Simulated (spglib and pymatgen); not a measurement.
# SmInIr: a form to analyse

Space group P-62m (No. 189); a = b = 7.5184 Å, c = 4.0433 Å, α = β = 90.00°, γ = 120.00°

```
atom  site  symmetry       x       y       z
----  ----  --------  ------  ------  ------
Sm      3f       m2m  0.0000  0.4087  0.0000
In      3g       m2m  0.2521  0.2521  0.5000
Ir      1a      -62m  0.0000  0.0000  0.0000
Ir      2d      -6..  0.3333  0.6667  0.5000
```

Compute the powder pattern for Cu Kα radiation (λ = 1.54184 Å).

Simulated powder pattern, Cu Kα, λ = 1.54184 Å (kinematic, ideal powder, no thermal factors, no anomalous dispersion; the 30 strongest lines at most, above 1 %, up to 2θ = 90°):

| 2θ (°) | d (Å) | I/Imax (%) | hkl |
|---|---|---|---|
| 23.67 | 3.759 | 17 | (1 1 -2 0) |
| 25.94 | 3.435 | 10 | (1 0 -1 1) |
| 27.40 | 3.256 | 3.9 | (2 0 -2 0) |
| 32.52 | 2.753 | 75 | (1 1 -2 1) |
| 35.40 | 2.536 | 100 | (2 0 -2 1) |
| 36.51 | 2.461 | 33 | (2 1 -3 0) |
| 41.61 | 2.170 | 43 | (3 0 -3 0) |
| 43.03 | 2.102 | 41 | (2 1 -3 1) |
| 44.83 | 2.022 | 27 | (0002) |
| 48.43 | 1.880 | 9.0 | (2 2 -4 0) |
| 50.54 | 1.806 | 7.7 | (3 1 -4 0) |
| 51.31 | 1.781 | 4.6 | (1 1 -2 2) |
| 55.75 | 1.649 | 11 | (3 1 -4 1) |
| 59.14 | 1.562 | 16 | (2 1 -3 2) |
| 62.82 | 1.479 | 26 | (3 0 -3 2) |
| 65.72 | 1.421 | 11 | (4 1 -5 0) |
| 66.76 | 1.401 | 32 | (3 2 -5 1) |
| 68.12 | 1.377 | 6.7 | (2 2 -4 2) |
| 69.84 | 1.347 | 5.8 | (3 1 -4 2) |
| 70.21 | 1.340 | 6.8 | (4 1 -5 1) |
| 74.84 | 1.269 | 6.6 | (1 1 -2 3) |
| 75.94 | 1.253 | 3.4 | (3 3 -6 0) |
| 76.50 | 1.245 | 11 | (2 0 -2 3) |
| 76.92 | 1.240 | 9.5 | (5 0 -5 1) |
| 77.59 | 1.230 | 3.1 | (4 2 -6 0) |
| 81.41 | 1.182 | 6.6 | (2 1 -3 3) |
| 81.82 | 1.177 | 5.6 | (4 2 -6 1) |
| 83.08 | 1.162 | 11 | (4 1 -5 2) |
| 86.67 | 1.123 | 6.7 | (5 1 -6 1) |
| 89.53 | 1.095 | 3.6 | (5 0 -5 2) |

Coordinates from mp-21379 of the Materials Project (computed, not measured). Worked out with spglib and pymatgen to 0.01 Å.
